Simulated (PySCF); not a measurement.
Calculation: PBE0-D3(BJ)/def2-TZVP // PBE-D3(BJ)/def2-SVP run with PySCF 2.14.0. Gas-phase values, no solvent. One relaxed conformer stands for a flexible species; it need not be the lowest. Excitations are Tamm–Dancoff values on a coarser integration grid. The basis has no diffuse functions, so Rydberg states are missing or too high.

Reference species (SMILES): `[F][GeH2][GeH2][GeH2][GeH2][GeH2][GeH2][F]` (neutral, multiplicity 1).

```json
{
 "LUMO": "-1.62 eV",
 "S1–T1 gap (TDA)": "0.85 eV"
}
```

Changed species: `[F][GeH2][GeH2][GeH2][GeH2][GeH2][GeH2][GeH2][F]` (n = 7; the reference has n = 6).

### Question
What does the change do to the LUMO and S1–T1 gap (TDA)?

### Answer
the LUMO decreases by 0.03 eV, to -1.65 eV; the S1–T1 gap (TDA) decreases by 0.05 eV, to 0.80 eV.
